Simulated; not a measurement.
# The perfect armchair germanene nanoribbon (N = 5, F edges), part 4 of 4

What gap, if any, does the armchair germanene nanoribbon (N = 5, F edges) have, and how does it change with the functional and under strain?

DFT PBE, plane waves, PAW; relaxation of a wire's period (the session's first sound run).

So far, band gap (eV): step 3 (bands of the perfect wire, PBE) 0.0871; step 6 (another level of theory, level r2SCAN, cutoff 500 eV, r2SCAN PBE) 0.0996; step 8 (two-component spinors, PBE spin-orbit) 0.0860; step 9 (strain along the wire, period over the relaxed period 1.1, PBE) 0.135; step 10 (At a strained period, period over the relaxed period 1.06, PBE) 0.0618.

### 11. A repeat with changed settings

This step: DFT LDA, plane waves, PAW; bands of a perfect wire at the PBE geometry; changed: magnetization.spin_polarized = "many", scf.max_iter = 80.

The input of the band run (LDA) is made doubtful on purpose.

Contents of input.yaml:

```yaml
crystal:
  lattice:
    - [18.241, 0.0, 0.0]
    - [0.0, 7.67, 0.0]
    - [0.0, 0.0, 7.0910201151]
  atoms:
    - { symbol: Ge, position: [0.28586909, 0.577996509, 0.012538254] }
    - { symbol: Ge, position: [0.500000267, 0.539330279, 0.999327916] }
    - { symbol: Ge, position: [0.714131444, 0.577996509, 0.012538254] }
    - { symbol: Ge, position: [0.28586909, 0.422003491, 0.320795079] }
    - { symbol: Ge, position: [0.500000267, 0.460669721, 0.334005417] }
    - { symbol: Ge, position: [0.714131444, 0.422003491, 0.320795079] }
    - { symbol: F, position: [0.203497552, 0.445148757, 0.450122015] }
    - { symbol: F, position: [0.796502982, 0.445148757, 0.450122015] }
    - { symbol: Ge, position: [0.389506106, 0.546032583, 0.501942234] }
    - { symbol: Ge, position: [0.610494428, 0.546032583, 0.501942234] }
    - { symbol: Ge, position: [0.389506106, 0.453967417, 0.831391099] }
    - { symbol: Ge, position: [0.610494428, 0.453967417, 0.831391099] }
    - { symbol: F, position: [0.203497552, 0.554851243, 0.883211318] }
    - { symbol: F, position: [0.796502982, 0.554851243, 0.883211318] }
kpoints:
  mp_grid: { grid: [1, 1, 9] }
  band_path: { path: ["Γ", Z], npoints: 50 }
scf:
  occupations: { method: fermi_dirac, width: 0.05 }
  max_iter: 80
hamiltonian:
  xc: lda
magnetization:
  spin_polarized: many
```

Command:

```sh
$ dft run input.yaml --threads 8 --pin off --max-ram 16384MiB --backend cpu --events-out ev --progress --plain --runs-dir out
```

Numbers of over 12 decimals in the logs are rounded to 6 here.

Log:

```text
Error: YAML parse error: error: line 30 column 19: invalid boolean (strict mode expects true/false)
  --> <input>:30:19
   |
28 |   xc: lda
29 | magnetization:
30 |   spin_polarized: many
   |                   ^ invalid boolean (strict mode expects true/false)
```

Elapsed: 0.02 s, on 8 threads of Intel Xeon 6975P-C (Granite Rapids), shared host; peak memory 0.028 GiB.

The run ended with an error.

The program's message: “Error: YAML parse error: error: line 30 column 19: invalid boolean (strict mode expects true/false)”

The change that led to it: magnetization.spin_polarized = "many".

### 12. The same system on other settings

This step: DFT LDA, plane waves, PAW; bands of a perfect wire at the PBE geometry; changed: scf.occupations.method = "methfessel_paxton", scf.occupations.width = 0.3, scf.initial_density.chi_scale = 0.1.

The atoms of the band run (LDA) are kept and the input is varied, to see whether the result depends on it.

input.yaml: that of step 11 with these lines changed.

```diff
@@ -24,7 +24,5 @@
 scf:
-  occupations: { method: fermi_dirac, width: 0.05 }
-  max_iter: 80
+  occupations: { method: methfessel_paxton, width: 0.3 }
+  initial_density: { chi_scale: 0.1 }
 hamiltonian:
   xc: lda
-magnetization:
-  spin_polarized: many
```

Log:

```text
band count auto-derived: 102 (N_el = 168.0; filled up to band 84; 101 by the electrons, moments and atoms)
[...]
Crystal: 14 atoms, lattice volume = 992.094 Å³
Basis set: ecut = 420 eV, 19407 PW (Γ)
Bands: 102, of which v1, the nominal top of the filled ones, is band 84 counted from 1 (83 counted from 0)
Symmetry: 4 space group operations
[...]
k-points: 5 of 9
[...]
SCF iter   1: F=—  HF=-45579.377043 eV  |F-HF|=—  |Δ(HF+E_count)|=         —  Δρ=2.98e-1  dr2=3.15e3  ethr=3.10e-3  ⟨swp⟩=13.8  Hψ=3108  notcnv=0
[...]
SCF iter  16: F=-45324.379297 eV  HF=-45324.379297 eV  |F-HF|=3.13e-8  |Δ(HF+E_count)|=   1.20e-6  S|Δr|=    0.00e0  Δρ=9.63e-7  dr2=1.08e-8  ethr=5.95e-11  ⟨swp⟩=21.4  Hψ=2829  notcnv=0
SCF 1 converged in 16 iterations: F = -45324.379297 eV  dr2 = 1.08e-8
[...]
SCF converged after 16 iterations
Stability not checked: this state was not tested for a lower state beside it, because cold or Methfessel-Paxton smearing, or corrected tetrahedra, fill the levels in a way that the test cannot read (fill_not_monotonic; see scf.lower_state_search)
Free energy (F): -45324.379297 eV
[...]
Internal energy: -45324.385416 eV  (E = F + TS)
E sigma→0 (E₀):  -45324.380827 eV
Entropy (-TS):   0.006119 eV (0.437 meV/atom)
Fermi energy:    -2.105920 eV
Step filling:    the computed levels leave a gap of 0.0858 eV = 0.3 smearing widths at the electron count; against every level under it full and every level over it empty, smearing changes F+E_penalty+E_count by -3.357 meV and its σ→0 estimate by -4.887 meV
[...]
--- Band table (eV; the first three rows and the last of 5) ---
  k-point 0: bands = [... 80 lower, -3.0737, -3.0670, -2.8405, -2.1532, -2.0673, -1.6051, -1.0711, -0.9643, ... 14 higher]
  k-point 1: bands = [... 80 lower, -3.1699, -3.0581, -2.9008, -2.4473, -1.7753, -1.4451, -1.0864, -0.8765, ... 14 higher]
  k-point 2: bands = [... 80 lower, -3.3064, -3.0440, -2.9389, -2.7652, -1.4627, -1.1785, -1.0603, -0.6569, ... 14 higher]
  k-point 4: bands = [... 80 lower, -3.5424, -3.3113, -3.2340, -3.1467, -1.2064, -0.9466, -0.8006, -0.4212, ... 14 higher]
```

It took 15 s on 8 threads; peak memory 5 GiB; 1.9 min of CPU time.

Residual by cycle:

cycle, log10 residual and a bar from the least value:
```
        1        3.5 ############################
        2        4.2 ##############################
        4        2.1 #########################
        5        1.7 ########################
        6        1.1 ######################
        8        0.1 ####################
        9       -0.4 ###################
       11       -2.7 #############
       12       -3.5 ###########
       13       -4.3 #########
       15       -6.9 ###
       16       -8.0
```

The run finished with changed settings (scf.occupations.method = "methfessel_paxton", scf.occupations.width = 0.3 and scf.initial_density.chi_scale = 0.1); it serves as a test.

### 13. Outcome

```
cell length, PBE              : 7.091 Å
conductance, PBE              : 0.317 G₀
gap, PBE                      : 0.0871 eV
gap, LDA                      : 0.0843 eV
gap, PBEsol                   : 0.0861 eV
gap, r2SCAN                   : 0.0996 eV
gap, with spin-orbit coupling : 0.0860 eV
gap, period scaled by 1.1     : 0.135 eV
gap, period scaled by 1.06    : 0.0618 eV
```

Under PBE the cell's length is 7.09 Å, and a gap of 0.09 eV makes it a semiconductor. A perfect wire passes every open channel, so the conductance counts half a G₀ for each forward-moving state at the Fermi level, spin by spin; the value here is no such multiple, since a band edge lies within the thermal window. At the relaxed period the wire is gapped under every functional, from 0.08 eV (LDA) to 0.10 eV (r2SCAN). Weak screening in one dimension makes quasiparticle gaps larger than the semilocal gaps, as a rule. Transport is coherent and elastic here: the atoms are frozen, so scattering by vibrations plays no part. Where the gap is under about 0.35 eV, the smearing of 0.05 eV partly fills the band edges in the SCF.

[Logs are printed without paths, hosts, clocks, repeated set-up lines and the standing remarks that a program may print on its own settings, such as how far it seeks lower states.]

[Hosts, paths, dates, database ids (printed as entryN), source tags and the programs' standing remarks are cut or masked in the printed files.]
